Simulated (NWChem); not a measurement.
|  | SMILES | formula | geometry optimised at |
|---|---|---|---|
| A | CC#C/C=C\F | C5H5F | B3LYP/6-31G* (spherical d) |
| B | C[SiH2]O | CH6OSi | PBE0/def2-SVP |
| C | [SiH](C)(O)F | CH5FOSi | PBE0/def2-SVP |
| D | C[Si](Cl)(Cl)C | C2H6Cl2Si | PBE0/def2-SVP |

### Question
Rank by solvation free energy in water, lowest first, as NWChem gives it at PBE0/def2-SVP with SMD on gas-phase geometries. Flexible species stand in one conformer each, which need not be the lowest.

### Answer
C (-4.2 kcal/mol), B (-3.0 kcal/mol), A (-1.0 kcal/mol), D (-0.1 kcal/mol)
